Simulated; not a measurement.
# Straining Sb (buckled honeycomb monolayer): density functionals against G0W0, part 2 of 4

Wanted: gap changes of Sb (buckled honeycomb monolayer) under several strains (per length; ions relaxed at each).

A semilocal functional, HSE06 and G0W0, plane waves, PAW. Known limits of the many-body steps: not at the basis limit; coarse mesh for a sheet; no spin-orbit coupling; bindings not settled in the k mesh.

So far. Step 5 (Unstrained: PBE+SOC): The gap stands −0.27 eV against PBE. Step 6 (Unstrained: HSE06): The gap stands +0.50 eV against PBE.

## (7) Biaxial in xy +4.0 %: PBE

This step: DFT, PBE, plane waves, PAW; PAW set soft_1.

The cell differs from the one that the last finished run ended in (a 4.128 → 4.294 Å, b 4.128 → 4.294 Å).

input.yaml reads:

```yaml
crystal:
  lattice:
    - [4.2935219637, 0.0, 0.0]
    - [-2.1467609819, 3.7182990922, 0.0]
    - [0.0, 0.0, 26.5]
  atoms:
    - { symbol: Sb, position: [0.3333333333, 0.6666666667, 0.4703239099] }
    - { symbol: Sb, position: [0.6666666667, 0.3333333333, 0.5296760901] }
  periodic: [true, true, false]
kpoints:
  mp_grid: { grid: [6, 6, 1] }
  band_path:
    path:
      - [0.0, 0.0, 0.0]
      - [0.5, 0.0, 0.0]
      - [0.3333333333, 0.3333333333, 0.0]
      - [0.3, 0.0, 0.0]
    npoints: 1
hamiltonian:
  xc: pbe
  pseudopotentials: { kind: paw, paw: { folder: soft_1 } }
scf:
  occupations: { method: fermi_dirac, width: 0.02 }
  n_extra_bands: 4
output:
  eigenvalues: true
```

Run with:

```console
> dft run input.yaml --threads 4 --pin off --max-ram 17510MiB --backend cpu --events-out ev --progress --plain --runs-dir out
```

Numbers of over 12 decimals in the logs are rounded to 6 here.

What it wrote:

```text
[...]
Crystal: 2 atoms, lattice volume = 423.062 Å³
Basis set: ecut = 420 eV, 8243 PW (Γ)
Bands: 19, of which v1, the nominal top of the filled ones, is band 15 counted from 1 (14 counted from 0)
Symmetry: 12 space group operations
[...]
k-points: 7 of 36
[...]
Fermi energy:    -4.501740 eV
[...]
--- Band table (eV; the first three rows and the last of 7) ---
  k-point 0: bands = [... 11 lower, -11.0277, -5.2509, -5.2509, -5.1490, -3.9017, -2.4210, -2.4210, -0.4891]
  k-point 1: bands = [... 11 lower, -11.1498, -6.7248, -5.7069, -5.1396, -3.3411, -2.0944, -1.9502, -0.2012]
  k-point 2: bands = [... 11 lower, -11.8385, -7.6215, -6.3336, -5.5950, -3.6015, -1.8530, -1.5319, 0.5317]
  k-point 6: bands = [... 11 lower, -13.3247, -8.1836, -6.5191, -6.5191, -3.0913, -1.3549, -1.3549, 1.6662]
[key lines of the parts left out:]
SCF converged after 7 iterations
Free energy (F): -12968.924843 eV
```

Wall time 1.4 s (4 threads of Arm Neoverse V1, shared host); peak memory 0.55 GiB.

Numbers from this step:

```
gap                             : 1.238 eV
valence top at                  : k = (0.000, 0.167, 0.000)
conduction bottom at            : Γ
least direct gap                : 1.247 eV
ionisation potential (top face) : 5.139 eV
electron affinity (top face)    : 3.902 eV
```

The gap is indirect, with the least direct gap 0.009 eV higher.

## (8) Biaxial in xy +4.0 %: G0W0

This step: G0W0 on PBE, plane waves, PAW; PAW set soft_1.

input.yaml, the sections that differ from step 7:

```yaml
kpoints:
  mp_grid: { grid: [6, 6, 1] }
scf:
  occupations: { method: fixed }
gw:
  n_empty_bands: 412
  ecut_chi: 60.0
  qp_bands: [v2, c2]
  qp_kpoints: band_edges
  screening: { model: contour_deformation }
# crystal, hamiltonian: as in step 7
# output: removed
```

What it wrote:

```text
[...]
Crystal: 2 atoms, lattice volume = 423.062 Å³
Basis set: ecut = 420 eV, 8243 PW (Γ)
Bands: 19, of which v1, the nominal top of the filled ones, is band 15 counted from 1 (14 counted from 0)
Symmetry: 12 space group operations
[...]
k-points: 7 of 36
[...]
1    17     -2.0944    -8.5401    -3.4319   -12.4541  0.6994    -1.5989    -1.6124  root
[...]
6    14     -6.5191   -13.9671     1.5984   -11.8815  0.6601    -7.0171    -7.0064  root
     6    15     -6.5191   -13.9671     1.5984   -11.8815  0.6601    -7.0171    -7.0064  root
     6    16     -3.0914    -6.6993    -2.9717    -9.9961  0.7112    -2.7606    -2.7663  root
     6    17     -1.3550    -7.3448    -3.6925   -11.4587  0.6698    -0.9201    -0.9336  root
[key lines of the parts left out:]
SCF converged after 7 iterations
Free energy (F): -12968.924843 eV
Fermi energy:    -5.139627 eV
```

Run time: 1.9 min. Hardware: 4 threads; peak memory 2.7 GiB.

Numbers from this step:

```yaml
bands_summed: 427
plane_waves_in_the_screening_matrix: 459
g0w0_gap_on_the_mesh: 2.184 eV
k_of_the_valence_top: 0, 0, 0
k_of_the_conduction_bottom: 0, 0, 0
starting_gap_on_the_mesh: 1.238 eV
least_direct_g0w0_gap_on_the_computed_points: 2.184 eV
```

The gap on the mesh goes from 1.24 eV to 2.18 eV, a correction of +0.95 eV, though a band edge has moved to another state.

## (9) Biaxial in xy +4.0 %: excitons

This step: Bethe-Salpeter equation with static RPA screening on PBE, plane waves, PAW; PAW set soft_1.

input.yaml, the sections that differ from step 8:

```yaml
gw:
  n_empty_bands: 198
  ecut_chi: 90
  qp_bands: [v1, c1]
  qp_kpoints: []
  bse:
    transition_bands: [v3, c3]
    qp_source: scissors
    spin: singlet
    broadening: 0.05
    e_max: 5
    de: 0.05
    n_excitons: 12
    scissors: 1.001
# crystal, kpoints, hamiltonian, scf: as in step 8
```

What it wrote:

```text
[...]
Crystal: 2 atoms, lattice volume = 423.062 Å³
Basis set: ecut = 420 eV, 8243 PW (Γ)
Bands: 19, of which v1, the nominal top of the filled ones, is band 15 counted from 1 (14 counted from 0)
Symmetry: 12 space group operations
[...]
k-points: 7 of 36
[...]
k-point 2: bands = [... 11 lower, -11.8385, -7.6215, -6.3336, -5.5951, -3.6015, -1.8530, -1.5320, 0.5316]
  k-point 6: bands = [... 11 lower, -13.3248, -8.1836, -6.5191, -6.5191, -3.0914, -1.3550, -1.3550, 1.6662]
--- G₀W₀: static screening alone, 36 q-points, 198 empty bands' worth ---
[...]
no quasiparticle row is asked (gw.qp_kpoints: []): no self-energy is formed
[...]
direct gap over the transition bands E_g = 2.2483 eV
[...]
solver: dense (324 poles)
[...]
[key lines of the parts left out:]
SCF converged after 7 iterations
Free energy (F): -12968.924843 eV
Fermi energy:    -5.139627 eV
```

The job ended after 32 s (4 threads; peak memory 1.3 GiB).

This step gave:

```
lowest singlet exciton                                         : 1.638 eV
binding of the lowest state below the direct gap               : 0.6105 eV
first strong exciton (over a fiftieth of the strongest listed) : 1.714 eV
direct gap of the transition levels                            : 2.248 eV
transitions in the window                                      : 324
```

The lowest singlet stands at 1.638 eV, 0.611 eV under the least direct gap on its mesh.

## (10) Biaxial in xy +4.0 %: PBE+SOC

This step: DFT, PBE with spin-orbit coupling, plane waves, PAW; PAW set soft_1.

input.yaml reads:

```yaml
crystal:
  lattice:
    - [4.2935219637, 0.0, 0.0]
    - [-2.1467609819, 3.7182990922, 0.0]
    - [0.0, 0.0, 26.5]
  atoms:
    - { symbol: Sb, position: [0.3333333333, 0.6666666667, 0.4703239099] }
    - { symbol: Sb, position: [0.6666666667, 0.3333333333, 0.5296760901] }
  periodic: [true, true, false]
kpoints:
  mp_grid: { grid: [6, 6, 1] }
  band_path:
    path:
      - [0.0, 0.0, 0.0]
      - [0.5, 0.0, 0.0]
      - [0.3333333333, 0.3333333333, 0.0]
      - [0.3, 0.0, 0.0]
    npoints: 1
hamiltonian:
  xc: pbe
  pseudopotentials: { kind: paw_fr, paw: { folder: soft_1 } }
scf:
  occupations: { method: fermi_dirac, width: 0.02 }
  n_extra_bands: 8
magnetization:
  noncollinear: true
  spin_orbit: true
output:
  eigenvalues: true
  write_density: true
  write_potential: true
  elf: true
  volumetric_format: npy
```

What it wrote:

```text
[...]
Crystal: 2 atoms, lattice volume = 423.062 Å³
Basis set: ecut = 420 eV, 8243 PW (Γ)
Bands: 38, of which v1, the nominal top of the filled ones, is band 30 counted from 1 (29 counted from 0)
Symmetry: 12 space group operations + 12 with time reversal
[...]
k-points: 7 of 36
Projection manifold: j_resolved (fully-relativistic pseudo-atomic orbitals)
[...]
k-point 0: bands = [... 26 lower, -4.9881, -4.9881, -4.9632, -4.9632, -3.9442, -3.9442, -2.6288, -2.6288, ... 4 higher]
  k-point 1: bands = [... 26 lower, -5.7550, -5.7550, -5.0715, -5.0715, -3.3715, -3.3715, -2.1211, -2.1211, ... 4 higher]
  k-point 2: bands = [... 26 lower, -6.3885, -6.3885, -5.5494, -5.5494, -3.6026, -3.6026, -1.8630, -1.8630, ... 4 higher]
  k-point 6: bands = [... 26 lower, -6.6111, -6.6111, -6.4336, -6.4336, -3.0900, -3.0900, -1.4489, -1.4489, ... 4 higher]
[key lines of the parts left out:]
SCF converged after 7 iterations
Magnetization: |M| = 0.0000 μB,  M = (+0.0000, +0.0000, +0.0000) μB
Free energy (F): -12973.751584 eV
Fermi energy:    -4.450968 eV
```

Run time: 11 s. Hardware: 4 threads; peak memory 1.4 GiB; 41 s of CPU time.

Numbers from this step:

```yaml
gap: 1.019 eV
valence_top_at: Γ
conduction_bottom_at: Γ
least_direct_gap: 1.019 eV
ionisation_potential_top_face: 4.963 eV
electron_affinity_top_face: 3.944 eV
```

The gap stands −0.22 eV against PBE, and the valence top moves to Γ.

## (11) Biaxial in xy +4.0 %: HSE06

This step: DFT, HSE06, plane waves, PAW; PAW set soft_1.

input.yaml, the sections that differ from step 10:

```yaml
hamiltonian:
  xc: hse06
  pseudopotentials: { kind: paw, paw: { folder: soft_1 } }
scf:
  occupations: { method: fixed }
  n_extra_bands: 4
# crystal, kpoints, output: as in step 10
# magnetization: removed
```

What it wrote:

```text
[...]
Crystal: 2 atoms, lattice volume = 423.062 Å³
Basis set: ecut = 420 eV, 8243 PW (Γ)
Bands: 19, of which v1, the nominal top of the filled ones, is band 15 counted from 1 (14 counted from 0)
Symmetry: 12 space group operations
[...]
k-points: 7 of 36
[...]
SCF iter   5: F=-12968.925261 eV  HF=-12968.925266 eV  |F-HF|=4.79e-6  |Δ(HF+E_count)|=   1.04e-4  Δρ=3.57e-5  dr2=5.81e-6  ethr=5.59e-7  ⟨swp⟩=3.9  Hψ=435  notcnv=0  defer=1
[...]
--- Band table (eV; the first three rows and the last of 7) ---
  k-point 0: bands = [... 11 lower, -11.9310, -5.6525, -5.6525, -5.5334, -3.7163, -2.1983, -2.1983, -0.4002]
  k-point 1: bands = [... 11 lower, -12.0502, -7.2448, -6.1485, -5.5372, -3.1771, -1.8195, -1.6807, -0.1017]
  k-point 2: bands = [... 11 lower, -12.8142, -8.2751, -6.8457, -6.0284, -3.4895, -1.6018, -1.2228, 0.6589]
  k-point 6: bands = [... 11 lower, -14.5015, -8.8789, -7.0664, -7.0664, -2.9502, -1.0318, -1.0318, 1.8810]
  the weakly bound empty levels are not read free of the cell's end (exact_exchange)
[key lines of the parts left out:]
Free energy (F): -12977.388175 eV
Fermi energy:    -5.533410 eV
```

Elapsed: 67 s, on 4 threads; peak memory 5.4 GiB.

This step gave:

```yaml
gap: 1.817 eV
valence_top_at: Γ
conduction_bottom_at: Γ
least_direct_gap: 1.817 eV
ionisation_potential_top_face: 5.533 eV
electron_affinity_top_face: 3.716 eV
```

The gap stands +0.58 eV against PBE, and the valence top moves to Γ.

## (12) Biaxial in xy -1.0 %: PBE

This step: DFT, PBE, plane waves, PAW; PAW set soft_1.

The cell differs from the one that the last finished run ended in (a 4.294 → 4.087 Å, b 4.294 → 4.087 Å).

input.yaml reads:

```yaml
crystal:
  lattice:
    - [4.0871026385, 0.0, 0.0]
    - [-2.0435513193, 3.5395347128, 0.0]
    - [0.0, 0.0, 26.5]
  atoms:
    - { symbol: Sb, position: [0.3333333333, 0.6666666667, 0.4689640862] }
    - { symbol: Sb, position: [0.6666666667, 0.3333333333, 0.5310359138] }
  periodic: [true, true, false]
kpoints:
  mp_grid: { grid: [6, 6, 1] }
  band_path:
    path:
      - [0.0, 0.0, 0.0]
      - [0.5, 0.0, 0.0]
      - [0.3333333333, 0.3333333333, 0.0]
      - [0.3, 0.0, 0.0]
    npoints: 1
hamiltonian:
  xc: pbe
  pseudopotentials: { kind: paw, paw: { folder: soft_1 } }
scf:
  occupations: { method: fermi_dirac, width: 0.02 }
  n_extra_bands: 4
output:
  eigenvalues: true
```

What it wrote:

```text
[...]
Crystal: 2 atoms, lattice volume = 383.361 Å³
Basis set: ecut = 420 eV, 7421 PW (Γ)
Bands: 19, of which v1, the nominal top of the filled ones, is band 15 counted from 1 (14 counted from 0)
Symmetry: 12 space group operations
[...]
k-points: 7 of 36
[...]
k-point 0: bands = [... 11 lower, -11.1524, -5.4670, -4.7340, -4.7340, -3.0974, -1.9483, -1.9483, -0.5319]
  k-point 1: bands = [... 11 lower, -11.1568, -6.5685, -5.3621, -5.2957, -2.9748, -1.4660 (-1.4660°), -1.4271, -0.1764]
  k-point 2: bands = [... 11 lower, -11.6844, -7.8497, -6.0384, -5.6619, -3.5107, -1.7072, -1.1900, 0.5618]
  k-point 6: bands = [... 11 lower, -13.2699, -8.3443, -6.6276, -6.6276, -3.3373, -1.2030, -1.2030, 1.8338]
  ° read free of the cell's end (the report's vacuum.weakly_bound_levels)
[key lines of the parts left out:]
SCF converged after 7 iterations
Free energy (F): -12968.971284 eV
Fermi energy:    -4.133322 eV
```

Elapsed: 1.3 s, on 4 threads; peak memory 0.52 GiB; 4.4 s of CPU time.

Numbers from this step:

| Property | Result |
| --- | --- |
| gap | 1.209 eV |
| valence top at | Γ |
| conduction bottom at | k = (0.300, 0.000, 0.000) |
| least direct gap | 1.637 eV |
| ionisation potential (top face) | 4.734 eV |
| electron affinity (top face) | 3.524 eV |

The gap is indirect, with the least direct gap 0.43 eV higher.

## (13) Biaxial in xy -1.0 %: G0W0

This step: G0W0 on PBE, plane waves, PAW; PAW set soft_1.

input.yaml, the sections that differ from step 12:

```yaml
kpoints:
  mp_grid: { grid: [6, 6, 1] }
scf:
  occupations: { method: fixed }
gw:
  n_empty_bands: 412
  ecut_chi: 60.0
  qp_bands: [v2, c2]
  qp_kpoints: band_edges
  screening: { model: contour_deformation }
# crystal, hamiltonian: as in step 12
# output: removed
```

What it wrote:

```text
[...]
Crystal: 2 atoms, lattice volume = 383.361 Å³
Basis set: ecut = 420 eV, 7421 PW (Γ)
Bands: 19, of which v1, the nominal top of the filled ones, is band 15 counted from 1 (14 counted from 0)
Symmetry: 12 space group operations
[...]
k-points: 7 of 36
[...]
1    17     -1.4659    -9.0326    -3.7243   -13.2547  0.6834    -0.9551    -0.9680  root
[...]
6    14     -6.6275   -14.2070     1.5989   -12.1106  0.6797    -7.1418    -7.1251  root
     6    15     -6.6275   -14.2070     1.5989   -12.1106  0.6797    -7.1418    -7.1251  root
     6    16     -3.3373    -6.9293    -2.9386   -10.1725  0.7247    -3.0291    -3.0327  root
     6    17     -1.2029    -7.0761    -3.6643   -11.1191  0.6826    -0.8200    -0.8242  root
[key lines of the parts left out:]
SCF converged after 7 iterations
Free energy (F): -12968.971284 eV
Fermi energy:    -4.733876 eV
```

Wall time 100 s (4 threads); peak memory 2.8 GiB; 6.4 min of CPU time.

This step gave:

| Property | Result |
| --- | --- |
| bands summed | 427 |
| plane waves in the screening matrix | 423 |
| G0W0 gap on the mesh | 1.906 eV |
| k of the valence top | 0, 0, 0 |
| k of the conduction bottom | 0, 0.3333, 0 |
| starting gap on the mesh | 1.223 eV |
| least direct G0W0 gap on the computed points | 2.508 eV |

The gap on the mesh goes from 1.22 eV to 1.91 eV, a correction of +0.68 eV. Between the two edge states, bare exchange in place of the xc potential would open the gap by 4.14 eV, and correlation takes back 3.46 eV.

## (14) Biaxial in xy -1.0 %: excitons

This step: Bethe-Salpeter equation with static RPA screening on PBE, plane waves, PAW; PAW set soft_1.

input.yaml, the sections that differ from step 13:

```yaml
gw:
  n_empty_bands: 180
  ecut_chi: 90
  qp_bands: [v1, c1]
  qp_kpoints: []
  bse:
    transition_bands: [v3, c2]
    qp_source: scissors
    spin: singlet
    broadening: 0.05
    e_max: 5
    de: 0.05
    n_excitons: 12
    scissors: 0.871
# crystal, kpoints, hamiltonian, scf: as in step 13
```

What it wrote:

```text
[...]
Crystal: 2 atoms, lattice volume = 383.361 Å³
Basis set: ecut = 420 eV, 7421 PW (Γ)
Bands: 19, of which v1, the nominal top of the filled ones, is band 15 counted from 1 (14 counted from 0)
Symmetry: 12 space group operations
[...]
k-points: 7 of 36
[...]
k-point 6: bands = [... 11 lower, -13.2698, -8.3442, -6.6275, -6.6275, -3.3373, -1.2029, -1.2029, 1.8338]
  ° read free of the cell's end (the report's vacuum.weakly_bound_levels)
--- G₀W₀: static screening alone, 36 q-points, 180 empty bands' worth ---
[...]
no quasiparticle row is asked (gw.qp_kpoints: []): no self-energy is formed
[...]
direct gap over the transition bands E_g = 2.5076 eV
[...]
solver: dense (225 poles)
[...]
[key lines of the parts left out:]
SCF converged after 7 iterations
Free energy (F): -12968.971284 eV
Fermi energy:    -4.733876 eV
```

It took 26 s on 4 threads; peak memory 1.2 GiB.

Numbers from this step:

```
lowest singlet exciton                                         : 1.882 eV
binding of the lowest state below the direct gap               : 0.6251 eV
first strong exciton (over a fiftieth of the strongest listed) : 1.882 eV
direct gap of the transition levels                            : 2.508 eV
transitions in the window                                      : 225
```

The lowest singlet stands at 1.882 eV, 0.625 eV under the least direct gap on its mesh.

## (15) Biaxial in xy -1.0 %: PBE+SOC

This step: DFT, PBE with spin-orbit coupling, plane waves, PAW; PAW set soft_1.

input.yaml reads:

```yaml
crystal:
  lattice:
    - [4.0871026385, 0.0, 0.0]
    - [-2.0435513193, 3.5395347128, 0.0]
    - [0.0, 0.0, 26.5]
  atoms:
    - { symbol: Sb, position: [0.3333333333, 0.6666666667, 0.4689640862] }
    - { symbol: Sb, position: [0.6666666667, 0.3333333333, 0.5310359138] }
  periodic: [true, true, false]
kpoints:
  mp_grid: { grid: [6, 6, 1] }
  band_path:
    path:
      - [0.0, 0.0, 0.0]
      - [0.5, 0.0, 0.0]
      - [0.3333333333, 0.3333333333, 0.0]
      - [0.3, 0.0, 0.0]
    npoints: 1
hamiltonian:
  xc: pbe
  pseudopotentials: { kind: paw_fr, paw: { folder: soft_1 } }
scf:
  occupations: { method: fermi_dirac, width: 0.02 }
  n_extra_bands: 8
magnetization:
  noncollinear: true
  spin_orbit: true
output:
  eigenvalues: true
```

What it wrote:

```text
[...]
Crystal: 2 atoms, lattice volume = 383.361 Å³
Basis set: ecut = 420 eV, 7421 PW (Γ)
Bands: 38, of which v1, the nominal top of the filled ones, is band 30 counted from 1 (29 counted from 0)
Symmetry: 12 space group operations + 12 with time reversal
[...]
k-points: 7 of 36
Projection manifold: j_resolved (fully-relativistic pseudo-atomic orbitals)
[...]
k-point 1: bands = [... 26 lower, -5.5214, -5.5214, -5.1181, -5.1181, -3.0083, -3.0083, -1.5485 (-1.5485°), -1.5485 (-1.5485°), ... 4 higher]
  k-point 2: bands = [... 26 lower, -6.1417, -6.1417, -5.5785, -5.5785, -3.5111, -3.5111, -1.7194, -1.7194, ... 4 higher]
  k-point 6: bands = [... 26 lower, -6.7237, -6.7237, -6.5440, -6.5440, -3.3376, -3.3376, -1.2825, -1.2825, ... 4 higher]
  ° read free of the cell's end (the report's vacuum.weakly_bound_levels)
[key lines of the parts left out:]
SCF converged after 7 iterations
Magnetization: |M| = 0.0000 μB,  M = (+0.0000, +0.0000, +0.0000) μB
Free energy (F): -12973.794246 eV
Fermi energy:    -4.004043 eV
```

Wall time 7.8 s (4 threads); peak memory 1.2 GiB; 29 s of CPU time.

Numbers from this step:

- gap: 0.9351 eV
- valence top at: Γ
- conduction bottom at: k = (0.300, 0.000, 0.000)
- least direct gap: 1.301 eV
- ionisation potential (top face): 4.461 eV
- electron affinity (top face): 3.526 eV

The gap stands −0.27 eV against PBE.

## (16) Biaxial in xy -1.0 %: HSE06

This step: DFT, HSE06, plane waves, PAW; PAW set soft_1.

input.yaml, the sections that differ from step 15:

```yaml
hamiltonian:
  xc: hse06
  pseudopotentials: { kind: paw, paw: { folder: soft_1 } }
scf:
  occupations: { method: fixed }
  n_extra_bands: 4
# crystal, kpoints, output: as in step 15
# magnetization: removed
```

What it wrote:

```text
[...]
Crystal: 2 atoms, lattice volume = 383.361 Å³
Basis set: ecut = 420 eV, 7421 PW (Γ)
Bands: 19, of which v1, the nominal top of the filled ones, is band 15 counted from 1 (14 counted from 0)
Symmetry: 12 space group operations
[...]
k-points: 7 of 36
[...]
SCF iter   5: F=-12968.971737 eV  HF=-12968.971736 eV  |F-HF|=5.02e-7  |Δ(HF+E_count)|=   1.05e-6  Δρ=5.25e-5  dr2=6.04e-6  ethr=2.61e-7  ⟨swp⟩=4.4  Hψ=414  notcnv=0
[...]
--- Band table (eV; the first three rows and the last of 7) ---
  k-point 0: bands = [... 11 lower, -12.0908, -5.8841, -5.1006, -5.1006, -2.8315, -1.6930, -1.6930, -0.4314]
  k-point 1: bands = [... 11 lower, -12.0778, -7.0782, -5.7781, -5.7114, -2.7911, -1.1583, -1.1159, -0.0509]
  k-point 2: bands = [... 11 lower, -12.6530, -8.5308, -6.5365, -6.1004, -3.3920, -1.4548, -0.8536, 0.7034]
  k-point 6: bands = [... 11 lower, -14.4476, -9.0687, -7.1794, -7.1794, -3.2134, -0.8888, -0.8888, 2.0584]
  the weakly bound empty levels are not read free of the cell's end (exact_exchange)
[key lines of the parts left out:]
Free energy (F): -12977.479216 eV
Fermi energy:    -5.100602 eV
```

Wall time 58 s (4 threads); peak memory 4.6 GiB; 3.6 min of CPU time.

Numbers from this step:

```yaml
gap: 1.702 eV
valence_top_at: Γ
conduction_bottom_at: k = (0.300, 0.000, 0.000)
least_direct_gap: 2.269 eV
ionisation_potential_top_face: 5.101 eV
electron_affinity_top_face: 3.398 eV
```

The gap stands +0.49 eV against PBE.

(Continued in part 3 of 4.)

[Paths, hosts, dates, memory and timing lines, banners, echoed tables and standing remarks are left out of the program output.]

[Logs are printed without paths, hosts, clocks, repeated set-up lines and the standing remarks that a program may print on its own settings, such as how far it seeks lower states.]

[Runs of the session that timed out or met a known fault of the program may be left out.]

[Cells called generated may have been cut or substituted from an entry of the Crystallography Open Database or the Materials Project.]

[Hosts, paths, dates, database ids (printed as entryN), source tags and the programs' standing remarks are cut or masked in the printed files.]
